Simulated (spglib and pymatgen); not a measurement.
**MnFe$_{4}$SiB$_{2}$ in I4/mcm**

Space group I4/mcm (No. 140); a = b = 5.5305 Å, c = 10.2775 Å, α = β = γ = 90.00°

```json
[
 {"atom": "Mn", "site": "4c", "symmetry": "4/m..", "x": "0.0000", "y": "0.0000", "z": "0.0000"},
 {"atom": "Fe", "site": "16l", "symmetry": "..m", "x": "0.3313", "y": "0.1687", "z": "0.1361"},
 {"atom": "Si", "site": "4a", "symmetry": "422", "x": "0.0000", "y": "0.0000", "z": "0.2500"},
 {"atom": "B", "site": "8h", "symmetry": "m.2m", "x": "0.1192", "y": "0.3808", "z": "0.0000"}
]
```

The cell is strained by +2 % along [100]; perpendicular directions and fractional coordinates are kept.

Task: Give the symmetry of the changed crystal and its independent sites.

Result: Orthorhombic, point group mmm (order 8, from 16), Pearson symbol oI32. (No energy is implied.) Sites in one of the equivalent settings:

Space group Ibam (No. 72); a = 5.5305 Å, b = 5.6411 Å, c = 10.2775 Å, α = β = γ = 90.00°

| atom | site | symmetry | x | y | z |
|---|---|---|---|---|---|
| Mn | 4c | ..2/m | 0.0000 | 0.0000 | 0.0000 |
| Fe | 16k | 1 | 0.1687 | 0.3313 | 0.1361 |
| Si | 4a | 222 | 0.0000 | 0.0000 | 0.2500 |
| B | 8j | ..m | 0.3808 | 0.1192 | 0.0000 |

Structure: Materials Project mp-1105397, relaxed with DFT. Worked out with spglib and pymatgen to 0.01 Å.
